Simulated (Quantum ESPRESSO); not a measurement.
```
Cs2KLaF6
1.0
    0.00000     4.93377     4.93377
    4.93377     0.00000     4.93377
    4.93377     4.93377     0.00000
K Cs La F
1 2 1 6
Direct
  0.50000   0.50000   0.50000
  0.25000   0.25000   0.25000
  0.75000   0.75000   0.75000
  0.00000   0.00000   0.00000
  0.76381   0.23619   0.23619
  0.23619   0.76381   0.76381
  0.23619   0.76381   0.23619
  0.76381   0.23619   0.76381
  0.23619   0.23619   0.76381
  0.76381   0.76381   0.23619
```
The cell comes from the Materials Project (a computed structure). It is Cs2KLaF6 in Fm-3m; whether this form has been observed was not checked. Stability against distortions was not tested. The run has no spin polarisation.

A lattice sum over point charges, one formal value an element (Cs +1, K +1, La +3, F -1), with no Sternheimer factor, costs far less than a self-consistent run. Taken along the main axis of each site's self-consistent tensor, it gives:

```json
[
 {"site": "F (atoms 5, 6, 7, 8, 9, 10)", "V along that axis, point charges (a.u.)": "0.061"}
]
```

Task: How do the values of a PBE PAW density (pw.x of a modified build of Quantum ESPRESSO, JTH datasets) with the all-electron reconstruction of Petrilli and co-workers compare?

Result: 
```
site  Vzz, PAW (a.u.)  PAW over point charges
----  ---------------  ----------------------
F              -0.057                    -0.9
```
Along that axis the sign differs on F.  Cores are frozen. Against all-electron runs on small test molecules, this scheme's |Vzz| missed by −6 to +4 % (−29 % in KF) on F.
